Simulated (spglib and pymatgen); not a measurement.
# Cs2SiAs2: one structure

This cell was written in a non-standard basis with a shifted origin.

```
Cs2SiAs2
1.0
    8.72752     1.47092    -0.28874
   -0.12625    -6.46204    -7.66370
    2.07871     0.70025    -6.08666
As Cs Si
4 4 2
Cartesian
  3.86465  -4.75476  -6.82724
  8.99281  -2.73309 -11.72043
  7.40031   1.17198  -1.49932
  5.58340  -2.19779  -9.38465
  3.77106  -5.41183 -10.37337
  4.20101  -0.98930  -6.27916
  9.08640  -2.07602  -8.17431
  8.78271  -0.03651  -4.60481
  6.94841  -3.56886 -10.79550
  5.90905  -3.91899  -7.75217
```

Question: Determine the space group and list the independent atoms.

Answer: Orthorhombic, point group mmm, Pearson symbol oI20; the primitive cell holds 10 atoms. Sites, in one of the equivalent choices of origin:

Space group Ibam (No. 72); a = 7.6582 Å, b = 14.6000 Å, c = 6.4698 Å, α = β = γ = 90.00°

```tsv
atom	site	symmetry	x	y	z
Cs	8j	..m	0.3332	0.3540	0.0000
Si	4b	222	0.0000	0.5000	0.2500
As	8j	..m	0.3459	0.0900	0.0000
```

Structure: Materials Project mp-573721, relaxed with DFT. Analysis: spglib and pymatgen, 0.01 Å.
